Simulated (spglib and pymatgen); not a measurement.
```cif
data_As2Cu2Eu2
_chemical_formula_sum 'Eu2 Cu2 As2'
_space_group_name_H-M_alt 'P63/mmc'
_space_group_IT_number 194
_space_group_name_Hall '-P 6c 2c'
_cell_length_a 4.19879
_cell_length_b 4.19879
_cell_length_c 8.33400
_cell_angle_alpha 90.000
_cell_angle_beta 90.000
_cell_angle_gamma 120.000
loop_
_atom_site_label
_atom_site_type_symbol
_atom_site_symmetry_multiplicity
_atom_site_Wyckoff_symbol
_atom_site_fract_x
_atom_site_fract_y
_atom_site_fract_z
_atom_site_occupancy
Eu1 Eu 2 a 0.00000 0.00000 0.00000 1
Cu1 Cu 2 d 0.66667 0.33333 0.25000 1
As1 As 2 c 0.33333 0.66667 0.25000 1
```

Task: Which lines does a powder of this crystal give with Cu Kα1 radiation (λ = 1.54056 Å)?

Result: Simulated powder pattern, Cu Kα1, λ = 1.54056 Å (kinematic, ideal powder, no thermal factors, no anomalous dispersion; the 30 strongest lines at most, above 1 %, up to 2θ = 90°):

| 2θ (°) | d (Å) | I/Imax (%) | hkl |
|---|---|---|---|
| 24.46 | 3.636 | 12 | (1 0 -1 0) |
| 32.66 | 2.740 | 100 | (1 0 -1 2) |
| 43.05 | 2.099 | 41 | (1 1 -2 0) |
| 43.39 | 2.083 | 13 | (0004) |
| 50.13 | 1.818 | 1.9 | (2 0 -2 0) |
| 50.44 | 1.808 | 3.7 | (1 0 -1 4) |
| 55.06 | 1.666 | 22 | (2 0 -2 2) |
| 62.78 | 1.479 | 26 | (1 1 -2 4) |
| 68.17 | 1.374 | 1.5 | (2 1 -3 0) |
| 68.43 | 1.370 | 1.5 | (2 0 -2 4) |
| 72.34 | 1.305 | 19 | (2 1 -3 2) |
| 72.83 | 1.298 | 9.5 | (1 0 -1 6) |
| 78.91 | 1.212 | 6.6 | (3 0 -3 0) |
| 84.35 | 1.147 | 1.8 | (2 1 -3 4) |
| 88.51 | 1.104 | 5.9 | (2 0 -2 6) |

Structure: Materials Project mp-22277, relaxed with DFT. Analysis: spglib and pymatgen, 0.01 Å.
